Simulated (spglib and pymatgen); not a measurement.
A powder of Li$_{6}$MgBr$_{8}$ is cubic.

Simulated powder pattern, Cu Kα, λ = 1.54184 Å (kinematic, ideal powder, no thermal factors, no anomalous dispersion; the 18 strongest lines at most, above 1 %, up to 2θ = 90°):

```json
[
 {"2θ (°)": "14.05", "I/Imax (%)": "2.9"},
 {"2θ (°)": "28.32", "I/Imax (%)": "100"},
 {"2θ (°)": "32.81", "I/Imax (%)": "71"},
 {"2θ (°)": "43.05", "I/Imax (%)": "1.2"},
 {"2θ (°)": "47.08", "I/Imax (%)": "50"},
 {"2θ (°)": "55.86", "I/Imax (%)": "42"},
 {"2θ (°)": "58.57", "I/Imax (%)": "17"},
 {"2θ (°)": "68.78", "I/Imax (%)": "7.9"},
 {"2θ (°)": "75.98", "I/Imax (%)": "17"},
 {"2θ (°)": "78.33", "I/Imax (%)": "22"},
 {"2θ (°)": "87.55", "I/Imax (%)": "17"}
]
```

Q: Index the lines and give the lattice centring and cell parameters.

A: With 1/d² = (h² + k² + l²)/a², the values of sin²θ stand in the ratios 3 : 12 : 16 : 27 : 32 : 44 : 48 : 64 : 76 : 80 : 96. Centring F, a = b = c = 10.918 Å, α = β = γ = 90.00°. Lines: 14.05° (111), 28.32° (222), 32.81° (400), 43.05° (511)+(333), 47.08° (440), 55.86° (622), 58.57° (444), 68.78° (800), 75.98° (662), 78.33° (840), 87.55° (844). The structure behind the pattern has space group Fm-3m (No. 225); the lines alone need not fix it.

The structure is the DFT-relaxed one (GGA, GGA+U or r2SCAN) of Materials Project entry mp-29008. Analysis: spglib and pymatgen, 0.01 Å.
